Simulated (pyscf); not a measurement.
`[B][F]` [singlet] + `[CH2]=[CH2]` -> `[CH2]=[CH][BH][F]` (insertion; singlet surface; C–H broken, B–C, B–H formed). PySCF, gas phase, ωB97X-D3(BJ)/def2-SVP geometries. Correlated levels are frozen-core, on RHF or UHF. ΔMP2 is the change of the MP2 total energy from the triple- to the quadruple-zeta basis. Energies in kcal/mol from the separated reactants.

```json
[
 {"level": "ωB97X-D3(BJ)/def2-TZVP", "barrier": "48.5", "reaction energy": "-58.7"},
 {"level": "PBE/def2-TZVP", "barrier": "36.5", "reaction energy": "-59.6"},
 {"level": "B3LYP-D3(BJ)/def2-TZVP", "barrier": "46.3", "reaction energy": "-58.5"},
 {"level": "PBE0-D3(BJ)/def2-TZVP", "barrier": "___", "reaction energy": "-61.7"},
 {"level": "HF/def2-TZVP", "barrier": "72.3", "reaction energy": "-51.5"},
 {"level": "CCSD/def2-TZVPP", "barrier": "55.5", "reaction energy": "-52.8"},
 {"level": "CCSD(T)/def2-TZVPP + ΔMP2(QZVPP)", "barrier": "___", "reaction energy": "___"}
]
```

### Question
Complete the blanks.

### Answer

- PBE0-D3(BJ)/def2-TZVP, barrier: 40.8
- CCSD(T)/def2-TZVPP + ΔMP2(QZVPP), barrier: 50.7
- CCSD(T)/def2-TZVPP + ΔMP2(QZVPP), reaction energy: -53.7

Of the functionals in the table, ωB97X-D3(BJ) is closest to CCSD(T)/def2-TZVPP + ΔMP2(QZVPP) in the barrier (2.2 kcal/mol apart) and PBE least close (14.2 kcal/mol); that level has limits of its own. The same reactants have a lower exit, to cyclic C₂H₄BF (SMILES FB1CC1) (barrier +19.9 kcal/mol at ωB97M-D3(BJ), against +49.2 kcal/mol here). One saddle was located; it need not be the lowest between these sides. The CCSD(T) − MP2 part came from the unnamed code, without density fitting, on the same reference.
